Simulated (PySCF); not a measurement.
Gas-phase reaction: 2 InH₃ + H₂O → In₂O + 4 H₂

Computed with PySCF and rigid-rotor harmonic-oscillator thermochemistry at 1 bar. † marks an energy on the PBE0/def2-TZVP geometry and frequencies; other levels use their own. MP2 freezes the core. All species are closed-shell singlets. In: scalar-relativistic def2 core potential, no spin-orbit coupling. InH₃: computed as isolated molecules; such fragments, hydroxides, amides, oligomers or adducts are transient or little studied in the gas. MP2 isn't extrapolated to the basis-set limit.

```json
[
 {"level": "HF/def2-TZVP†", "ΔH°(298 K), kJ": "[?]"},
 {"level": "M06-2X/def2-TZVP†", "ΔH°(298 K), kJ": "-226"},
 {"level": "MP2/def2-SVP†", "ΔH°(298 K), kJ": "-191"},
 {"level": "MP2/def2-TZVPP†", "ΔH°(298 K), kJ": "[?]"},
 {"level": "PBE/def2-SVP", "ΔH°(298 K), kJ": "-208"},
 {"level": "PBE/def2-TZVP†", "ΔH°(298 K), kJ": "[?]"}
]
```

Question: Complete the blanks.

Answer: 
- HF/def2-TZVP†, ΔH°(298 K), kJ: -130
- MP2/def2-TZVPP†, ΔH°(298 K), kJ: -235
- PBE/def2-TZVP†, ΔH°(298 K), kJ: -215
